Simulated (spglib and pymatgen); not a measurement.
An unreduced description of a crystal follows.

```yaml
crystal:
  lattice:
    - [-5.23498, 1.92865, -6.90918]
    - [-3.47324, 5.27845, 4.10506]
    - [0.16167, 8.03190, 3.64002]
  atoms:
    - { symbol: In, position: [0.61238, 0.74831, 0.38322] }
    - { symbol: In, position: [0.98134, 0.61345, 0.56770] }
    - { symbol: In, position: [0.84560, 0.93132, 0.99983] }
    - { symbol: In, position: [0.11708, 0.29558, 0.13557] }
    - { symbol: In, position: [0.35030, 0.87935, 0.75218] }
    - { symbol: In, position: [0.98134, 0.11345, 0.56770] }
    - { symbol: In, position: [0.61238, 0.34755, 0.38322] }
    - { symbol: In, position: [0.35030, 0.47859, 0.75218] }
    - { symbol: Pt, position: [0.53246, 0.08789, 0.84326] }
    - { symbol: Pt, position: [0.43022, 0.13901, 0.29214] }
    - { symbol: Sr, position: [0.72966, 0.48929, 0.94186] }
    - { symbol: Sr, position: [0.23302, 0.73761, 0.19354] }
```

Question: Find the space group, the conventional cell and the occupied Wyckoff positions.

Answer: Orthorhombic, point group mmm, Pearson symbol oS24; the primitive cell holds 12 atoms. Sites, in one of the equivalent choices of origin:

Space group Cmcm (No. 63); a = 4.5837 Å, b = 17.1591 Å, c = 7.5351 Å, α = β = γ = 90.00°

| atom | site | symmetry | x | y | z |
|---|---|---|---|---|---|
| Sr | 4c | m2m | 0.0000 | 0.1258 | 0.2500 |
| In | 8f | m.. | 0.0000 | 0.3155 | 0.0496 |
| In | 4b | 2/m.. | 0.0000 | 0.5000 | 0.0000 |
| In | 4c | m2m | 0.0000 | 0.0679 | 0.7500 |
| Pt | 4c | m2m | 0.0000 | 0.2244 | 0.7500 |

The structure is the DFT-relaxed one (GGA, GGA+U or r2SCAN) of Materials Project entry mp-21124. Worked out with spglib and pymatgen to 0.01 Å.
